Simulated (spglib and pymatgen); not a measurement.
Space group P2₁/m (No. 11); a = 8.3450 Å, b = 5.7770 Å, c = 8.5433 Å, α = 90.00°, β = 111.54°, γ = 90.00°

```csv
atom,site,symmetry,x,y,z
Cu,2a,-1,0.0000,0.0000,0.0000
P,2e,m,0.0286,0.2500,0.3337
Pb,2e,m,0.2875,0.2500,0.7573
Pb,2e,m,0.2739,0.7500,0.3747
S,2e,m,0.4532,0.2500,0.1761
O,4f,1,0.9938,0.0237,0.2199
O,2e,m,0.2215,0.2500,0.4480
O,2e,m,0.0944,0.7500,0.5725
O,4f,1,0.4961,0.0391,0.2896
O,2e,m,0.5570,0.2500,0.0691
O,2e,m,0.2663,0.2500,0.0698
O,2e,m,0.1411,0.7500,0.0718
```

List the strongest reflections for Ag Kα radiation (λ = 0.560885 Å).

Simulated powder pattern, Ag Kα, λ = 0.560885 Å (kinematic, ideal powder, no thermal factors, no anomalous dispersion; the 30 strongest lines at most, above 1 %, up to 2θ = 30°):

| 2θ (°) | d (Å) | I/Imax (%) | hkl |
|---|---|---|---|
| 6.88 | 4.673 | 67 | (011) |
| 7.77 | 4.137 | 24 | (-2 0 1) |
| 8.09 | 3.973 | 12 | (002) |
| 8.29 | 3.881 | 13 | (200) |
| 8.77 | 3.669 | 25 | (111) |
| 9.22 | 3.490 | 13 | (-2 0 2) |
| 9.56 | 3.364 | 100 | (-2 1 1) |
| 9.83 | 3.274 | 14 | (012) |
| 10.36 | 3.105 | 23 | (102) |
| 10.77 | 2.987 | 27 | (-2 1 2) |
| 11.14 | 2.888 | 32 | (020) |
| 11.31 | 2.847 | 32 | (-1 0 3) |
| 11.77 | 2.735 | 29 | (112) |
| 11.87 | 2.712 | 31 | (211) |
| 13.90 | 2.317 | 44 | (220) |
| 15.49 | 2.081 | 17 | (311) |
| 15.90 | 2.028 | 19 | (-1 2 3) |
| 16.20 | 1.991 | 22 | (-1 1 4) |
| 16.36 | 1.971 | 12 | (-2 2 3) |
| 16.56 | 1.947 | 25 | (-4 1 2)+(-4 1 1) |
| 16.61 | 1.942 | 12 | (-4 0 3) |
| 16.62 | 1.941 | 13 | (400) |
| 17.37 | 1.857 | 20 | (-3 1 4) |
| 18.10 | 1.783 | 13 | (123) |
| 18.49 | 1.746 | 15 | (-2 3 1) |
| 19.03 | 1.696 | 14 | (114) |
| 19.20 | 1.682 | 14 | (-4 2 2)+(-4 2 1) |
| 20.54 | 1.573 | 13 | (322) |
| 22.24 | 1.454 | 14 | (-1 2 5) |
| 23.67 | 1.367 | 14 | (520)+(-3 1 6) |

Structure: Materials Project mp-728764, relaxed with DFT. By spglib and pymatgen, symprec 0.01 Å.
